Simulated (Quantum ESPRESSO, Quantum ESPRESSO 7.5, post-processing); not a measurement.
# NaCaF3 (cubic perovskite type): gap and tunnelling decay against the lattice constant

How does squeezing or stretching NaCaF3 (cubic perovskite type) change its quality as a tunnel barrier?

Program: Quantum ESPRESSO 7.5. Level of theory: plane-wave DFT, PBE, GBRV ultrasoft pseudopotentials. Results are calculated unless marked as measured.

Report form: the programs' logs are mostly left out.

The structure was built from a prototype and need not be the compound's stable phase.

### 1. Starting point

Symmetry: Pm-3m, No. 221, cubic system. The conventional cell has a = 4.133 Å, b = 4.133 Å, c = 4.133 Å, α = 90.00°, β = 90.00°, γ = 90.00°. Nearest to Na lie 12 F at 2.92 Å. F has 2 Ca at 2.07 Å and 4 Na at 2.92 Å nearest. Nearest to Ca lie 6 F at 2.07 Å. Farther neighbours and most contacts between anions are not listed.

### 2. SCF with pw.x, a = 4.133 Å

pwcond needs a cell whose third axis lies along the current and stands perpendicular to the other two.

File a0.scf.in:

```
&control
  prefix = 'a0.scf'
  outdir = './out'
  pseudo_dir = './pseudo'
  calculation = 'scf'
  tprnfor = .true.
/
&system
  ibrav = 0
  nat = 5
  ntyp = 3
  ecutwfc = 40
  ecutrho = 200
  occupations = 'fixed'
  nbnd = 24
/
&electrons
  conv_thr = 1e-09
  mixing_beta = 0.6
  electron_maxstep = 120
/
ATOMIC_SPECIES
  Na  22.9898  na_pbe_v1.5.uspp.F.UPF
  F   18.9984  f_pbe_v1.4.uspp.F.UPF
  Ca  40.0780  ca_pbe_v1.uspp.F.UPF
CELL_PARAMETERS angstrom
  4.13300000000000 0.00000000000000 0.00000000000000
  0.00000000000000 4.13300000000000 0.00000000000000
  0.00000000000000 0.00000000000000 4.13300000000000
ATOMIC_POSITIONS crystal
  Na  0.000000000000 0.000000000000 0.000000000000
  F   0.500000000000 0.500000000000 0.000000000000
  Ca  0.500000000000 0.500000000000 0.500000000000
  F   0.500000000000 0.000000000000 0.500000000000
  F   0.000000000000 0.500000000000 0.500000000000
K_POINTS automatic
  6 6 6 0 0 0
```

On the command line:

```bash
OMP_NUM_THREADS=1 mpirun -n 2 pw.x -nk 2 -in a0.scf.in > a0.scf.out
```

It took 6.5 s on 2 MPI ranks of Intel Xeon Platinum 8488C (Sapphire Rapids), shared host; peak memory 0.21 GiB; 13 s of CPU time.

This step gave:

| Property | Result |
| --- | --- |
| free energy | -4310.2412 eV |
| valence top, on the run's zero | 1.760 eV |
| conduction bottom, on the run's zero | 7.334 eV |
| gap by band count | 5.574 eV |

### 3. Complex band structure, a = 4.133 Å

ikind = 0 solves one period of the crystal for all kz, real and complex, at each energy and k across. ewind and epsproj trim the two-dimensional plane-wave basis; nz1 sets the subslabs.

File a0.cbs.in:

```
&inputcond
  outdir = './out'
  prefixl = 'a0.scf'
  band_file = 'a0.cbs'
  ikind = 0
  ewind = 4.0
  epsproj = 1e-05
  nz1 = 7
  energy0 = 9.45
  denergy = -0.35
/
3
  0.00000000 0.00000000 1.00000000
  0.50000000 0.00000000 1.00000000
  0.50000000 0.50000000 1.00000000
31
```

On the command line:

```bash
OMP_NUM_THREADS=1 mpirun -n 2 pwcond.x -in a0.cbs.in > a0.cbs.out
```

Wall time 100 s (2 MPI ranks); peak memory 0.17 GiB; 3.3 min of CPU time.

This step gave:

```
peak of the smallest κ at (1/2, 0) : 0.525 Å⁻¹
```

K across = (0, 0) in the cell's reciprocal vectors; values within 0.0025 1/Å of each other count once, columns are sorted by size at each energy, a dash where no further value was kept. The Im kz of the slowest decaying states by energy, zero at the highest filled level of the SCF mesh:

```tsv
energy (eV)	decay 1 (Å⁻¹)	decay 2 (Å⁻¹)	decay 3 (Å⁻¹)
-1.05	0.137	0.543	0.887
-0.70	0.422	1.30	1.57
-0.35	0.508	0.511	0.525
0.00	0.583	0.666	1.20
0.35	0.202	0.573	0.62
0.70	0.275	0.642	0.657
1.05	0.325	0.656	0.706
1.40	0.363	0.662	0.74
1.75	0.391	0.663	0.763
2.10	0.414	0.659	0.78
2.45	0.43	0.651	0.793
2.80	0.441	0.641	0.801
3.15	0.445	0.628	0.805
3.50	0.442	0.616	0.807
3.85	0.429	0.605	0.806
4.20	0.404	0.596	0.803
4.55	0.364	0.59	0.798
4.90	0.307	0.586	0.79
5.25	0.22	0.584	0.781
5.60	0.582	0.769	0.892
5.95	0.58	0.756	0.881
6.30	0.577	0.74	0.868
6.65	0.574	0.722	0.853
7.00	0.569	0.701	0.838
7.35	0.564	0.677	0.82
7.70	0.558	0.65	0.8
8.05	0.042	0.55	0.618
8.40	0.073	0.541	0.581
8.75	0.046	0.53	0.536
9.10	0.481	0.518	0.7
9.45	0.407	0.503	0.667
```

K across = (1/2, 0) in the cell's reciprocal vectors; values within 0.0025 1/Å of each other count once, columns are sorted by size at each energy, a dash where no further value was kept. Im kz of the slowest decaying states against energy, zero at the highest filled level of the SCF mesh:

```tsv
energy (eV)	decay 1 (Å⁻¹)	decay 2 (Å⁻¹)	decay 3 (Å⁻¹)
-1.05	0.093	0.184	0.257
-0.70	0.374	0.473	0.767
0.00	0.076	0.237	0.274
0.35	0.22	0.568	0.581
1.05	0.341	0.719	0.803
1.40	0.379	0.752	0.822
2.10	0.435	0.793	0.843
2.45	0.456	0.805	0.846
2.80	0.473	0.813	0.847
3.50	0.499	0.819	0.839
3.85	0.509	0.818	0.831
4.55	0.521	0.809	0.877
4.90	0.524	0.795	0.802
5.60	0.524	0.76	0.781
5.95	0.519	0.74	0.768
6.30	0.511	0.69	0.719
7.00	0.479	0.524	0.674
7.35	0.424	0.452	0.652
8.05	0.358	0.612	0.634
8.40	0.279	0.594	0.599
9.10	0.506	0.561	0.677
9.45	0.155	0.442	0.545
```

K across = (1/2, 1/2) in the cell's reciprocal vectors; values within 0.0025 1/Å of each other count once, columns are sorted by size at each energy, a dash where no further value was kept. Table of Im kz of the slowest decaying states by energy, zero at the highest filled level of the SCF mesh:

```tsv
energy (eV)	decay 1 (Å⁻¹)	decay 2 (Å⁻¹)	decay 3 (Å⁻¹)
-1.05	0.844	1.15	1.28
-0.70	0.893	1.22	1.23
-0.35	0.927	1.18	1.20
0.00	0.127	0.215	0.832
0.35	0.239	0.528	0.969
0.70	0.305	0.834	0.981
1.05	0.353	0.869	0.988
1.40	0.39	0.894	0.993
1.75	0.42	0.911	0.994
2.10	0.445	0.923	0.993
2.45	0.467	0.931	0.99
2.80	0.485	0.935	0.985
3.15	0.5	0.937	0.978
3.50	0.512	0.936	0.969
3.85	0.523	0.933	0.958
4.55	0.539	0.92	0.933
4.90	0.545	0.911	0.918
5.25	0.549	0.9	1.30
5.60	0.552	0.885	1.28
5.95	0.554	0.866	0.871
6.30	0.554	0.846	0.854
6.65	0.553	0.824	0.835
7.00	0.55	0.802	0.814
7.35	0.547	0.779	0.79
7.70	0.542	0.755	0.763
8.05	0.535	0.732	1.16
8.40	0.527	0.698	0.719
8.75	0.518	0.634	0.683
9.10	0.36	0.506	0.557
9.45	0.386	0.484	0.493
```

### 4. SCF with pw.x, a = 4.265 Å

a1.scf.in, as its differences from the input of step 2:

```diff
@@ -1,3 +1,3 @@
 &control
-  prefix = 'a0.scf'
+  prefix = 'a1.scf'
   outdir = './out'
@@ -26,5 +26,5 @@
 CELL_PARAMETERS angstrom
-  4.13300000000000 0.00000000000000 0.00000000000000
-  0.00000000000000 4.13300000000000 0.00000000000000
-  0.00000000000000 0.00000000000000 4.13300000000000
+  4.26500000000000 0.00000000000000 0.00000000000000
+  0.00000000000000 4.26500000000000 0.00000000000000
+  0.00000000000000 0.00000000000000 4.26500000000000
 ATOMIC_POSITIONS crystal
```

On the command line:

```bash
OMP_NUM_THREADS=1 mpirun -n 2 pw.x -nk 2 -in a1.scf.in > a1.scf.out
```

Run time: 8.9 s. Hardware: 2 MPI ranks; peak memory 0.26 GiB; 17 s of CPU time.

Numbers from this step:

| Property | Result |
| --- | --- |
| free energy | -4310.7360 eV |
| valence top, on the run's zero | 0.9774 eV |
| conduction bottom, on the run's zero | 6.323 eV |
| gap by band count | 5.345 eV |

### 5. Complex bands with pwcond.x, a = 4.265 Å

a1.cbs.in, as its differences from the input of step 3:

```diff
@@ -2,4 +2,4 @@
   outdir = './out'
-  prefixl = 'a0.scf'
-  band_file = 'a0.cbs'
+  prefixl = 'a1.scf'
+  band_file = 'a1.cbs'
   ikind = 0
```

On the command line:

```bash
OMP_NUM_THREADS=1 mpirun -n 2 pwcond.x -in a1.cbs.in > a1.cbs.out
```

It took 2 min on 2 MPI ranks; peak memory 0.18 GiB; 4 min of CPU time.

This step gave:

```
peak of the smallest κ at the zone centre : 0.449 Å⁻¹
energy of the peak at the zone centre     : 2.8 eV
peak of the smallest κ at (1/2, 0)        : 0.529 Å⁻¹
```

K across = (0, 0) in the cell's reciprocal vectors; values within 0.0025 1/Å of each other count once, columns are sorted by size at each energy, a dash where no further value was kept. Table of Im kz of the slowest decaying states by energy, zero at the highest filled level of the SCF mesh:

```tsv
energy (eV)	decay 1 (Å⁻¹)	decay 2 (Å⁻¹)	decay 3 (Å⁻¹)
-1.05	0.576	0.581	0.671
-0.70	0.375	0.383	1.30
-0.35	0.381	0.39	0.509
0.00	0.104	0.334	0.337
0.35	0.236	0.569	0.62
0.70	0.304	0.645	0.656
1.05	0.351	0.66	0.709
1.40	0.385	0.666	0.746
1.75	0.411	0.667	0.772
2.10	0.43	0.663	0.79
2.45	0.443	0.655	0.803
2.80	0.449	0.645	0.812
3.15	0.448	0.634	0.816
3.50	0.438	0.622	0.818
3.85	0.417	0.613	0.817
4.20	0.382	0.605	0.814
4.55	0.331	0.6	0.808
4.90	0.256	0.596	0.8
5.25	0.123	0.592	0.79
5.60	0.589	0.778	0.888
5.95	0.585	0.763	0.875
6.30	0.58	0.746	0.861
6.65	0.574	0.726	0.845
7.00	0.568	0.704	0.827
7.35	0.56	0.678	0.807
7.70	0.053	0.551	0.647
8.05	0.075	0.54	0.612
8.40	0.037	0.527	0.569
8.75	0.513	0.516	0.705
9.10	0.446	0.496	0.671
9.45	0.339	0.477	0.585
```

### 6. SCF with pw.x, a = 4.397 Å

a2.scf.in, as its differences from the input of step 4:

```diff
@@ -1,3 +1,3 @@
 &control
-  prefix = 'a1.scf'
+  prefix = 'a2.scf'
   outdir = './out'
@@ -26,5 +26,5 @@
 CELL_PARAMETERS angstrom
-  4.26500000000000 0.00000000000000 0.00000000000000
-  0.00000000000000 4.26500000000000 0.00000000000000
-  0.00000000000000 0.00000000000000 4.26500000000000
+  4.39700000000000 0.00000000000000 0.00000000000000
+  0.00000000000000 4.39700000000000 0.00000000000000
+  0.00000000000000 0.00000000000000 4.39700000000000
 ATOMIC_POSITIONS crystal
```

On the command line:

```bash
OMP_NUM_THREADS=1 mpirun -n 2 pw.x -nk 2 -in a2.scf.in > a2.scf.out
```

The job ended after 9.5 s (2 MPI ranks; peak memory 0.2 GiB; 19 s of CPU time).

Read from the output:

```
free energy                          : -4310.9186 eV
valence top, on the run's zero       : 0.3707 eV
conduction bottom, on the run's zero : 5.437 eV
gap by band count                    : 5.066 eV
```

The run needed 10 iterations to bring the estimated error under 1e-09 Ry.

### 7. Complex bands with pwcond.x, a = 4.397 Å

a2.cbs.in, as its differences from the input of step 5:

```diff
@@ -2,4 +2,4 @@
   outdir = './out'
-  prefixl = 'a1.scf'
-  band_file = 'a1.cbs'
+  prefixl = 'a2.scf'
+  band_file = 'a2.cbs'
   ikind = 0
```

On the command line:

```bash
OMP_NUM_THREADS=1 mpirun -n 2 pwcond.x -in a2.cbs.in > a2.cbs.out
```

Run time: 2.3 min. Hardware: 2 MPI ranks; peak memory 0.18 GiB; 4.6 min of CPU time.

Read from the output:

| Quantity | Value |
| --- | --- |
| peak of the smallest κ at the zone centre | 0.452 Å⁻¹ |
| peak of the smallest κ at (1/2, 0) | 0.532 Å⁻¹ |

K across = (0, 0) in the cell's reciprocal vectors; values within 0.0025 1/Å of each other count once, columns are sorted by size at each energy, a dash where no further value was kept. Im kz of the slowest decaying states against energy, zero at the highest filled level of the SCF mesh:

```tsv
energy (eV)	decay 1 (Å⁻¹)	decay 2 (Å⁻¹)	decay 3 (Å⁻¹)
-1.05	0.22	0.543	0.729
-0.70	0.366	0.507	1.37
0.00	0.163	0.414	0.586
0.35	0.272	0.583	0.628
1.05	0.376	0.666	0.72
1.40	0.407	0.672	0.757
2.10	0.443	0.666	0.802
2.45	0.451	0.658	0.815
2.80	0.452	0.647	0.823
3.50	0.424	0.626	0.828
3.85	0.393	0.618	0.826
4.55	0.276	0.605	0.815
4.90	0.162	0.6	0.806
5.60	0.59	0.78	0.879
5.95	0.584	0.764	0.865
6.30	0.577	0.745	0.848
7.00	0.559	0.697	0.81
7.35	0.066	0.548	0.667
8.05	0.521	0.59	0.735
8.40	0.504	0.536	0.703
9.10	0.352	0.46	0.583
9.45	0.433	0.578	0.988
```

K across = (1/2, 0) in the cell's reciprocal vectors; values within 0.0025 1/Å of each other count once, columns are sorted by size at each energy, a dash where no further value was kept. The Im kz of the slowest decaying states by energy, zero at the highest filled level of the SCF mesh:

```tsv
energy (eV)	decay 1 (Å⁻¹)	decay 2 (Å⁻¹)	decay 3 (Å⁻¹)
-1.05	0.558	0.802	0.845
-0.70	0.065	0.084	0.159
-0.35	0.518	0.84	1.05
0.00	0.063	0.2	0.416
0.35	0.301	0.545	0.59
0.70	0.36	0.677	0.77
1.05	0.403	0.732	0.8
1.40	0.435	0.769	0.819
1.75	0.461	0.795	0.832
2.10	0.481	0.813	0.838
2.45	0.497	0.825	0.841
2.80	0.509	0.833	0.839
3.15	0.519	0.835	0.9
3.50	0.526	0.827	0.838
3.85	0.53	0.817	0.836
4.20	0.532	0.804	0.831
4.55	0.531	0.789	0.824
4.90	0.527	0.771	0.814
5.25	0.52	0.724	0.752
5.60	0.509	0.649	0.73
5.95	0.493	0.573	0.708
6.30	0.471	0.486	0.685
6.65	0.377	0.439	0.661
7.00	0.204	0.395	0.639
7.35	0.333	0.617	0.675
7.70	0.239	0.596	0.64
8.05	0.575	0.598	0.725
8.40	0.147	0.547	0.553
8.75	0.185	0.48	0.53
9.10	0.173	0.385	0.506
9.45	0.072	0.208	0.44
```

K across = (1/2, 1/2) in the cell's reciprocal vectors; values within 0.0025 1/Å of each other count once, columns are sorted by size at each energy, a dash where no further value was kept. Im kz of the slowest decaying states against energy, zero at the highest filled level of the SCF mesh:

```tsv
energy (eV)	decay 1 (Å⁻¹)	decay 2 (Å⁻¹)	decay 3 (Å⁻¹)
-1.05	0.71	1.07	1.23
-0.70	0.812	1.17	1.24
0.00	0.257	0.909	1.12
0.35	0.332	0.509	0.936
1.05	0.423	0.868	0.965
1.40	0.453	0.893	0.973
2.10	0.498	0.922	0.977
2.45	0.514	0.928	0.975
2.80	0.527	0.931	0.971
3.50	0.546	0.928	0.957
3.85	0.553	0.922	0.948
4.55	0.56	0.903	0.927
4.90	0.561	0.891	0.914
5.60	0.559	0.858	0.89
5.95	0.555	0.838	0.88
6.30	0.55	0.816	0.873
7.00	0.535	0.762	0.894
7.35	0.524	0.702	0.756
8.05	0.34	0.497	0.574
8.40	0.48	0.509	0.681
9.10	0.281	0.334	0.435
9.45	0.123	0.237	0.406
```

### 8. Self-consistent run, a = 4.529 Å

a3.scf.in, as its differences from the input of step 6:

```diff
@@ -1,3 +1,3 @@
 &control
-  prefix = 'a2.scf'
+  prefix = 'a3.scf'
   outdir = './out'
@@ -26,5 +26,5 @@
 CELL_PARAMETERS angstrom
-  4.39700000000000 0.00000000000000 0.00000000000000
-  0.00000000000000 4.39700000000000 0.00000000000000
-  0.00000000000000 0.00000000000000 4.39700000000000
+  4.52900000000000 0.00000000000000 0.00000000000000
+  0.00000000000000 4.52900000000000 0.00000000000000
+  0.00000000000000 0.00000000000000 4.52900000000000
 ATOMIC_POSITIONS crystal
```

On the command line:

```bash
OMP_NUM_THREADS=1 mpirun -n 2 pw.x -nk 2 -in a3.scf.in > a3.scf.out
```

It took 10 s on 2 MPI ranks; peak memory 0.25 GiB.

Read from the output:

- free energy: -4310.8715 eV
- valence top, on the run's zero: -0.1520 eV
- conduction bottom, on the run's zero: 4.658 eV
- gap by band count: 4.810 eV

### 9. Complex band structure, a = 4.529 Å

a3.cbs.in, as its differences from the input of step 7:

```diff
@@ -2,4 +2,4 @@
   outdir = './out'
-  prefixl = 'a2.scf'
-  band_file = 'a2.cbs'
+  prefixl = 'a3.scf'
+  band_file = 'a3.cbs'
   ikind = 0
```

On the command line:

```bash
OMP_NUM_THREADS=1 mpirun -n 2 pwcond.x -in a3.cbs.in > a3.cbs.out
```

It took 2.6 min on 2 MPI ranks; peak memory 0.19 GiB; 5.2 min of CPU time.

Numbers from this step:

| Item | Value |
| --- | --- |
| peak of the smallest κ at the zone centre | 0.454 Å⁻¹ |
| energy of the peak at the zone centre | 2.45 eV |
| peak of the smallest κ at (1/2, 0) | 0.534 Å⁻¹ |

K across = (0, 0) in the cell's reciprocal vectors; values within 0.0025 1/Å of each other count once, columns are sorted by size at each energy, a dash where no further value was kept. Table of Im kz of the slowest decaying states by energy, zero at the highest filled level of the SCF mesh:

```tsv
energy (eV)	decay 1 (Å⁻¹)	decay 2 (Å⁻¹)	decay 3 (Å⁻¹)
-1.05	0.344	0.531	0.775
-0.70	0.094	0.355	0.588
-0.35	0.029	0.043	0.516
0.00	0.195	0.434	0.592
0.35	0.298	0.593	0.635
0.70	0.356	0.659	0.677
1.05	0.395	0.672	0.732
1.40	0.422	0.676	0.769
1.75	0.441	0.675	0.795
2.10	0.451	0.669	0.813
2.45	0.454	0.66	0.825
2.80	0.449	0.649	0.832
3.15	0.433	0.639	0.836
3.50	0.405	0.629	0.836
3.85	0.362	0.621	0.833
4.55	0.202	0.607	0.82
4.90	0.601	0.809	0.895
5.25	0.594	0.796	0.882
5.60	0.587	0.78	0.868
5.95	0.578	0.762	0.852
6.30	0.569	0.74	0.833
6.65	0.558	0.715	0.813
7.00	0.072	0.545	0.686
7.35	0.071	0.53	0.651
7.70	0.513	0.608	0.735
8.05	0.493	0.555	0.702
8.40	0.47	0.481	0.664
8.75	0.361	0.443	0.578
9.10	0.41	0.565	0.976
9.45	0.251	0.368	0.495
```

### 10. Ground state, a = 4.661 Å

a4.scf.in, as its differences from the input of step 8:

```diff
@@ -1,3 +1,3 @@
 &control
-  prefix = 'a3.scf'
+  prefix = 'a4.scf'
   outdir = './out'
@@ -26,5 +26,5 @@
 CELL_PARAMETERS angstrom
-  4.52900000000000 0.00000000000000 0.00000000000000
-  0.00000000000000 4.52900000000000 0.00000000000000
-  0.00000000000000 0.00000000000000 4.52900000000000
+  4.66100000000000 0.00000000000000 0.00000000000000
+  0.00000000000000 4.66100000000000 0.00000000000000
+  0.00000000000000 0.00000000000000 4.66100000000000
 ATOMIC_POSITIONS crystal
```

On the command line:

```bash
OMP_NUM_THREADS=1 mpirun -n 2 pw.x -nk 2 -in a4.scf.in > a4.scf.out
```

Run time: 11 s. Hardware: 2 MPI ranks; peak memory 0.22 GiB.

This step gave:

* free energy: -4310.6562 eV
* valence top, on the run's zero: -0.6035 eV
* conduction bottom, on the run's zero: 3.972 eV
* gap by band count: 4.575 eV

### 11. Complex band structure, a = 4.661 Å

a4.cbs.in, as its differences from the input of step 9:

```diff
@@ -2,4 +2,4 @@
   outdir = './out'
-  prefixl = 'a3.scf'
-  band_file = 'a3.cbs'
+  prefixl = 'a4.scf'
+  band_file = 'a4.cbs'
   ikind = 0
```

On the command line:

```bash
OMP_NUM_THREADS=1 mpirun -n 2 pwcond.x -in a4.cbs.in > a4.cbs.out
```

Run time: 2.9 min. Hardware: 2 MPI ranks; peak memory 0.2 GiB; 5.8 min of CPU time.

Read from the output:

| Quantity | Value |
| --- | --- |
| peak of the smallest κ at the zone centre | 0.455 Å⁻¹ |
| energy of the peak at the zone centre | 2.1 eV |
| peak of the smallest κ at (1/2, 0) | 0.535 Å⁻¹ |

K across = (0, 0) in the cell's reciprocal vectors; values within 0.0025 1/Å of each other count once, columns are sorted by size at each energy, a dash where no further value was kept. Im kz of the slowest decaying states against energy, zero at the highest filled level of the SCF mesh:

```tsv
energy (eV)	decay 1 (Å⁻¹)	decay 2 (Å⁻¹)	decay 3 (Å⁻¹)
-1.05	0.43	0.549	0.812
-0.70	0.136	0.341	0.648
-0.35	0.517	0.971	1.50
0.00	0.216	0.44	0.597
0.35	0.316	0.601	0.641
0.70	0.372	0.665	0.687
1.05	0.409	0.676	0.742
1.40	0.433	0.68	0.779
1.75	0.448	0.677	0.805
2.10	0.455	0.67	0.822
2.45	0.453	0.661	0.834
2.80	0.441	0.65	0.84
3.15	0.418	0.64	0.843
3.50	0.381	0.63	0.842
3.85	0.326	0.621	0.838
4.20	0.243	0.613	0.832
4.55	0.066	0.606	0.822
4.90	0.598	0.81	0.886
5.25	0.589	0.795	0.872
5.60	0.579	0.777	0.855
5.95	0.568	0.756	0.837
6.30	0.555	0.731	0.816
6.65	0.074	0.541	0.703
7.00	0.069	0.524	0.668
7.35	0.505	0.626	0.735
7.70	0.482	0.572	0.701
8.05	0.456	0.497	0.66
8.40	0.367	0.424	0.569
8.75	0.384	0.549	0.961
9.10	0.331	0.387	0.463
9.45	0.249	0.312	0.677
```

### 12. The series side by side

Energy, gap and decay by lattice constant:

```tsv
a (Å)	energy over the lowest (eV a cell)	gap on the mesh (eV)	slowest κ at mid-gap (1/Å)	at k across	peak of κ at the zone centre (1/Å)
4.133	0.677	5.57	0.441	the zone centre	-
4.265	0.183	5.35	0.447	the zone centre	0.449
4.397	0.000	5.07	0.451	the zone centre	0.452
4.529	0.047	4.81	0.454	the zone centre	0.454
4.661	0.262	4.58	0.454	the zone centre	0.455
```

### 13. Worked from the printed numbers

Through 10 Å of barrier T ∝ exp(−2κd) is exp(−20 × 0.441) = 0.00015 at a = 4.133 Å and exp(−20 × 0.454) = 0.00011 at 4.661 Å, interfaces aside.

### 14. What came out

```yaml
lattice_constant_of_least_energy: 4.431 Å
at_a_4p133_a_gap_slowest_decay_at_mid_gap: 5.57 eV, 0.441 1/Å
at_a_4p265_a_gap_slowest_decay_at_mid_gap: 5.35 eV, 0.447 1/Å
at_a_4p397_a_gap_slowest_decay_at_mid_gap: 5.07 eV, 0.451 1/Å
at_a_4p529_a_gap_slowest_decay_at_mid_gap: 4.81 eV, 0.454 1/Å
at_a_4p661_a_gap_slowest_decay_at_mid_gap: 4.58 eV, 0.454 1/Å
```

At a = 4.397 Å, the point nearest the energy minimum, the gap is 5.07 eV and the slowest state decays with κ = 0.451 1/Å at mid-gap (PBE, GBRV ultrasoft). A third-order Birch-Murnaghan fit puts the least energy at a = 4.431 Å. As the lattice grows from 4.13 to 4.66 Å the gap falls (5.57 to 4.58 eV) and the slowest decay at mid-gap rises (0.441 to 0.454 1/Å). Of the three points across the current, the slowest decay belongs to the zone centre throughout. In a two-band model κ at mid-gap is 0.5123 √(m* E_g/4) with m* in electron masses; the values here ask for m* of 0.53 to 0.69, while κ/E_g runs from 0.079 to 0.099 1/(Å eV). κ at mid-gap is interpolated between grid points. Where the gap is indirect this mass is a fitting number, not a band mass. The cubic structure is imposed; its stability was not tested, and many such compounds tilt or take other structures. Only three points across the current were solved, and the gap is that of the SCF mesh. A semilocal gap is too small, and so are decay constants deep inside it.

[Logs are printed without paths, hosts, clocks, repeated set-up lines and the standing remarks that a program may print on its own settings, such as how far it seeks lower states.]

[Hosts, paths, dates, database ids (printed as entryN), source tags and the programs' standing remarks are cut or masked in the printed files.]

[Maps of the electrostatic potential energy from the unnamed code leave out the sawtooth potential of an applied field or a dipole correction, so their vacuum need not be flat; planar profiles and work functions include it.]
